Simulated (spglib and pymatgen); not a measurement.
**LaAgSb2: one structure**

Space group P4/nmm, origin choice 1 (No. 129); a = b = 4.403 Å, c = 11.067 Å, α = β = γ = 90.00°

```csv
atom,site,symmetry,x,y,z
La,2c,4mm,0.0000,0.5000,0.2630
Ag,2a,-4m2,0.0000,0.0000,0.0000
Sb,2c,4mm,0.5000,0.0000,0.1667
Sb,2b,-4m2,0.5000,0.5000,0.5000
```

Task: List the strongest reflections for Cu Kα radiation (λ = 1.54184 Å).

Result: Simulated powder pattern, Cu Kα, λ = 1.54184 Å (kinematic, ideal powder, no thermal factors, no anomalous dispersion; the 30 strongest lines at most, above 1 %, up to 2θ = 90°):

| 2θ (°) | I/Imax (%) | hkl |
|---|---|---|
| 7.99 | 5.9 | (001) |
| 24.13 | 2.9 | (003) |
| 25.86 | 17 | (102) |
| 29.81 | 2.4 | (111) |
| 31.64 | 10 | (103) |
| 32.36 | 13 | (004) |
| 33.01 | 100 | (112) |
| 37.81 | 2.4 | (113) |
| 38.43 | 7.9 | (104) |
| 40.99 | 36 | (200) |
| 43.77 | 7.0 | (114) |
| 45.89 | 11 | (105) |
| 49.10 | 5.7 | (212) |
| 49.41 | 2.4 | (006) |
| 52.69 | 4.8 | (213) |
| 53.16 | 12 | (204) |
| 57.44 | 4.8 | (214) |
| 58.13 | 5.5 | (116) |
| 59.36 | 12 | (220) |
| 62.41 | 4.0 | (107) |
| 63.20 | 8.5 | (215) |
| 66.08 | 3.9 | (206) |
| 69.25 | 5.5 | (224) |
| 69.62 | 22 | (312) |
| 76.60 | 2.5 | (314) |
| 77.41 | 4.4 | (217) |
| 78.13 | 2.3 | (305) |
| 82.32 | 3.0 | (208) |
| 87.84 | 3.6 | (316) |
| 88.90 | 3.9 | (400) |

The structure is the DFT-relaxed one (GGA, GGA+U or r2SCAN) of Materials Project entry mp-20271. Worked out with spglib and pymatgen to 0.01 Å.
